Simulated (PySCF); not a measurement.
Gas-phase reaction: GeH3F + 5 H2O2 + 2 GeO ⇌ 3 Ge(OH)4 + HF

Computed with PySCF (xtb for GFN2) and rigid-rotor harmonic-oscillator thermochemistry at 1 bar. S°(298 K) at PBE0/def2-TZVP differs from the NASA 1993 table for H2O2 (-8 J/mol/K); whether the harmonic model or the table's entry is off was not settled. 6-31G* has spherical d functions here. All species are closed-shell singlets. B3LYP is the form with VWN-RPA correlation. Ge: all electrons, no relativistic terms. No R ln 2 is added for the mirror-image form of H2O2. Ge(OH)4: computed as isolated molecules; such fragments, hydroxides, amides, oligomers or adducts are transient or little studied in the gas. The harmonic model lacks anharmonicity and excited electronic states, which grow with temperature; levels with a mode under 35 cm⁻¹ are left out. Internal rotation in H2O2, Ge(OH)4 is treated as a harmonic vibration of one conformer, which makes the entropy rough. Warning, point group unlike the PBE0 one: H2O2 (GFN2-xTB).

ΔH° and ΔS° at 298 K: B3LYP/6-31G* -1982 kJ, -609 J/K; GFN2-xTB -1630 kJ, -597 J/K; HF/6-31G* -2268 kJ, -618 J/K.

Question: With the heat capacities included, give log10 K (1 bar) at 500, 600, 1800, 2000, 2500 K from B3LYP/6-31G*, GFN2-xTB, HF/6-31G*.

Answer: 
```json
[
 {"T (K)": "500", "B3LYP/6-31G*": "175.7", "GFN2-xTB": "139.6", "HF/6-31G*": "205.1"},
 {"T (K)": "600", "B3LYP/6-31G*": "141.5", "GFN2-xTB": "111.6", "HF/6-31G*": "166.0"},
 {"T (K)": "1800", "B3LYP/6-31G*": "29.4", "GFN2-xTB": "20.2", "HF/6-31G*": "37.5"},
 {"T (K)": "2000", "B3LYP/6-31G*": "23.9", "GFN2-xTB": "15.8", "HF/6-31G*": "31.3"},
 {"T (K)": "2500", "B3LYP/6-31G*": "14.2", "GFN2-xTB": "8.0", "HF/6-31G*": "20.1"}
]
```
